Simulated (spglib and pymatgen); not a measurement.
# Mn2Ge in P6₃/mmc

Space group P6₃/mmc (No. 194); a = 4.187 Å, b = 4.187 Å, c = 5.106 Å, α = 90.00°, β = 90.00°, γ = 120.00°

| atom | site | symmetry | x | y | z |
|---|---|---|---|---|---|
| Mn | 2a | -3m. | 0.0000 | 0.0000 | 0.0000 |
| Mn | 2d | -6m2 | 0.6667 | 0.3333 | 0.2500 |
| Ge | 2c | -6m2 | 0.3333 | 0.6667 | 0.2500 |

### Question
Do the factor-group analysis of the Γ-point phonons.

### Answer
Point group 6/mmm, 6 atoms in the primitive cell, 18 modes. Γ = 2B1g + 2E2g + 3A2u + B2u + 3E1u + E2u. Acoustic: A2u + E1u. IR active: 2A2u + 2E1u. Raman active: 2E2g. Silent: 2B1g + B2u + E2u. (Labels as in phonopy's character tables, standard setting.)

### Question
State what symmetry allows for the dielectric, piezoelectric and elastic tensors.

### Answer
| Quantity | Value |
|---|---|
| Point group | 6/mmm |
| Centre of inversion | yes |
| Chiral (Sohncke) group | no |
| Spontaneous polarisation | forbidden |
| Dielectric tensor | 2 independent; non-zero ε11, ε22, ε33 |
| Piezoelectric tensor | all zero |
| Elastic tensor | 5 independent; non-zero C11, C12, C13, C22, C23, C33, C44, C55, C66 |

(Cartesian frame: a along x, b in the xy plane; Voigt indices.)

Coordinates from mp-20473 of the Materials Project (computed, not measured). By spglib and pymatgen, symprec 0.01 Å.
